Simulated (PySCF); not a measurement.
Gas-phase reaction: 2 GaCl + 3 O = Ga2O + 2 ClO

Computed with PySCF (xtb for GFN2) and rigid-rotor harmonic-oscillator thermochemistry at 1 bar. † marks an energy on the PBE0/def2-TZVP geometry and frequencies; other levels use their own. Open shells (unrestricted): O (multiplicity 3), ClO (multiplicity 2); the rest are closed-shell singlets. GFN2 has no spin-polarisation term. Spin-orbit splitting is ignored; it lowers the true energy and changes the entropy of O, ClO. B3LYP is the form with VWN-RPA correlation. Ga: all electrons, no relativistic terms.

```json
[
 {"level": "B3LYP/def2-TZVP†", "ΔH°(298 K), kJ": "?"},
 {"level": "GFN2-xTB", "ΔH°(298 K), kJ": "?"},
 {"level": "PBE/def2-SVP", "ΔH°(298 K), kJ": "-593"},
 {"level": "PBE/def2-TZVP†", "ΔH°(298 K), kJ": "-632"},
 {"level": "PBE0/def2-TZVP", "ΔH°(298 K), kJ": "-490"},
 {"level": "r2SCAN/def2-TZVP†", "ΔH°(298 K), kJ": "?"},
 {"level": "ωB97M-V/def2-TZVP†", "ΔH°(298 K), kJ": "-497"}
]
```

**Question.** Fill in the missing entries.

**Answer.** 
- B3LYP/def2-TZVP†, ΔH°(298 K), kJ: -503
- GFN2-xTB, ΔH°(298 K), kJ: -1491
- r2SCAN/def2-TZVP†, ΔH°(298 K), kJ: -532
